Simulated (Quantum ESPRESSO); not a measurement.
Input and output of a self-consistent single point for SrHg₂ (P6/mmm, 3 atoms in the cell) (Quantum ESPRESSO)

Method of the run: PBEsol, GBRV 1.5 ultrasoft (PBESOL) pseudopotentials (plane waves; Quantum ESPRESSO).

The input file:

```fortran
&control
 calculation = 'scf'
 prefix = 'pwscf'
 outdir = './tmp/'
 pseudo_dir = './'
 tprnfor = .true.
 tstress = .true.
/
&system
 ibrav = 0
 nat = 3
 ntyp = 2
 ecutwfc = 40
 ecutrho = 200
 occupations = 'smearing'
 smearing = 'fermi-dirac'
 degauss = 0.0073499
/
&electrons
 conv_thr = 1.0e-11
/
ATOMIC_SPECIES
Sr    87.6200  sr_pbesol_v1.uspp.F.UPF
Hg   200.5920  hg_pbesol_v1.uspp.F.UPF
ATOMIC_POSITIONS angstrom
Sr    0.0000000000    0.0000000000    0.0000000000
Hg    2.5076601362    1.4477982547    2.0082050000
Hg    0.0000000000    2.8955965094    2.0082050000
K_POINTS automatic
10 10 11  0 0 0
CELL_PARAMETERS bohr
   9.4775817422     0.0000000000     0.0000000000
  -4.7387908711     8.2078265552     0.0000000000
   0.0000000000     0.0000000000     7.5899149042
```

The program printed (abridged):

```
     Message from routine setup:
     using ibrav=0 with symmetry is DISCOURAGED, use correct ibrav instead
     G-vector sticks info
     --------------------
     sticks:   dense  smooth     PW     G-vecs:    dense   smooth      PW
     Sum        1237    1003    295                28163    20173    3263

     bravais-lattice index     =            0
     lattice parameter (alat)  =       9.4776  a.u.
     unit-cell volume          =     590.4221 (a.u.)^3
     number of atoms/cell      =            3
     number of atomic types    =            2
     number of electrons       =        34.00
     number of Kohn-Sham states=           21
     kinetic-energy cutoff     =      40.0000  Ry
     charge density cutoff     =     200.0000  Ry
     scf convergence threshold =      1.0E-11
     mixing beta               =       0.7000
     number of iterations used =            8  plain     mixing
     Exchange-correlation= SLA  PW   PSX  PSC
                           (   1   4  10   8   0   0   0)

     crystal axes: (cart. coord. in units of alat)
               a(1) = (   1.000000   0.000000   0.000000 )
               a(2) = (  -0.500000   0.866025   0.000000 )
               a(3) = (   0.000000   0.000000   0.800828 )

     reciprocal axes: (cart. coord. in units 2 pi/alat)
               b(1) = (  1.000000  0.577350 -0.000000 )
               b(2) = (  0.000000  1.154701  0.000000 )
               b(3) = (  0.000000 -0.000000  1.248707 )

     ./sr_pbesol_v1.uspp.F.UPF
     Pseudo is Ultrasoft + core correction, Zval = 10.0
     Using radial grid of  883 points,  6 beta functions with:
     Q(r) pseudized with  6 coefficients,  rinner =    1.400   1.400   1.400
                                                       1.400   1.400

     ./hg_pbesol_v1.uspp.F.UPF
     Pseudo is Ultrasoft + core correction, Zval = 12.0
     Using radial grid of  985 points,  6 beta functions with:
     Q(r) pseudized with  8 coefficients,  rinner =    2.000   2.000   2.000
                                                       2.000   2.000

     atomic species   valence    mass     pseudopotential
     Sr               10.00    87.62000     Sr( 1.00)
     Hg               12.00   200.59200     Hg( 1.00)

     24 Sym. Ops., with inversion, found

   Cartesian axes

     site n.     atom                  positions (alat units)
         1        Sr     tau(   1) = (   0.0000000   0.0000000   0.0000000  )
         2        Hg     tau(   2) = (   0.5000000   0.2886751   0.4004141  )
         3        Hg     tau(   3) = (   0.0000000   0.5773503   0.4004141  )

     number of k points=    84  Fermi-Dirac smearing, width (Ry)=  0.0073
                       cart. coord. in units 2pi/alat
        k(    1) = (   0.0000000   0.0000000   0.0000000), wk =   0.0018182
        k(    2) = (   0.0000000   0.0000000   0.1135188), wk =   0.0036364
        k(    3) = (   0.0000000   0.0000000   0.2270377), wk =   0.0036364
   [... 81 lines left out ...]

     Dense  grid:    28163 G-vectors     FFT dimensions: (  45,  45,  36)

     Smooth grid:    20173 G-vectors     FFT dimensions: (  40,  40,  32)

     Initial potential from superposition of free atoms

     starting charge      33.9691, renormalised to      34.0000

     negative rho (up, down):  6.276E-02 0.000E+00

     Self-consistent Calculation

     iteration #  1     ecut=    40.00 Ry     beta= 0.70
     Davidson diagonalization with overlap
     ethr =  1.00E-02,  avg # of iterations =  2.5

     Threshold (ethr) on eigenvalues was too large:
     Diagonalizing with lowered threshold

     Davidson diagonalization with overlap
     ethr =  2.23E-04,  avg # of iterations =  5.9

     negative rho (up, down):  6.386E-02 0.000E+00

     total energy              =    -285.19489024 Ry
     estimated scf accuracy    <       0.09365632 Ry

     iteration #  2     ecut=    40.00 Ry     beta= 0.70
     Davidson diagonalization with overlap
     ethr =  2.75E-04,  avg # of iterations =  2.3

     negative rho (up, down):  6.422E-02 0.000E+00

     total energy              =    -285.21392510 Ry
     estimated scf accuracy    <       0.07181858 Ry

     iteration #  3     ecut=    40.00 Ry     beta= 0.70
     Davidson diagonalization with overlap
     ethr =  2.11E-04,  avg # of iterations =  2.0

     negative rho (up, down):  6.494E-02 0.000E+00

     total energy              =    -285.22963248 Ry
     estimated scf accuracy    <       0.00068010 Ry

   [... 6 blocks of this kind left out ...]

     iteration # 10     ecut=    40.00 Ry     beta= 0.70
     Davidson diagonalization with overlap
     ethr =  1.29E-12,  avg # of iterations =  6.4

     negative rho (up, down):  6.494E-02 0.000E+00

     total energy              =    -285.22972316 Ry
     estimated scf accuracy    <          4.9E-10 Ry

     iteration # 11     ecut=    40.00 Ry     beta= 0.70
     Davidson diagonalization with overlap
     ethr =  1.29E-12,  avg # of iterations =  2.0

     negative rho (up, down):  6.494E-02 0.000E+00

     End of self-consistent calculation

          k = 0.0000 0.0000 0.0000 (  2583 PWs)   bands (ev):

   -26.3455  -8.3745  -8.3745  -8.2850   1.2110   2.0805   2.0805   2.1360
     2.1360   2.1932   2.4246   2.4246   2.6509   2.7999   2.7999   9.7038
     9.7905   9.7905  11.0253  12.5550  14.0578

          k = 0.0000 0.0000 0.1135 (  2547 PWs)   bands (ev):

   -26.3445  -8.3725  -8.3725  -8.3035   1.2382   2.0771   2.0771   2.1247
     2.1247   2.2702   2.4184   2.4184   2.6792   2.7980   2.7980   9.7569
     9.8940   9.8940  10.9109  12.0467  13.4129

   [... 82 blocks of this kind left out ...]

     the Fermi energy is     9.4763 ev

!    total energy              =    -285.22972316 Ry
     estimated scf accuracy    <          8.6E-12 Ry
     smearing contrib. (-TS)   =      -0.00420584 Ry
     internal energy E=F+TS    =    -285.22551733 Ry

     The total energy is F=E-TS. E is the sum of the following terms:
     one-electron contribution =     -52.10269502 Ry
     hartree contribution      =      51.17946467 Ry
     xc contribution           =     -95.52440379 Ry
     ewald contribution        =    -188.77788318 Ry

     convergence has been achieved in  11 iterations

     negative rho (up, down):  6.494E-02 0.000E+00

     Forces acting on atoms (cartesian axes, Ry/au):

     atom    1 type  1   force =     0.00000000   -0.00000000   -0.00000000
   [... zero for the other atoms too ...]

     Total force =     0.000000     Total SCF correction =     0.000000

     negative rho (up, down):  6.494E-02 0.000E+00
          total   stress  (Ry/bohr**3)                   (kbar)     P=      -16.60
  -0.00011129  -0.00000000   0.00000000          -16.37       -0.00        0.00
  -0.00000000  -0.00011129   0.00000000           -0.00      -16.37        0.00
   0.00000000   0.00000000  -0.00011588            0.00        0.00      -17.05

   JOB DONE.
```

The run converged in 11 iterations.

The starting cell comes from a database of computed structures (which also holds hypothetical and non-ambient phases and stackings), without a prior relaxation at this level.

Cost on one core of a shared machine: roughly 90 s.
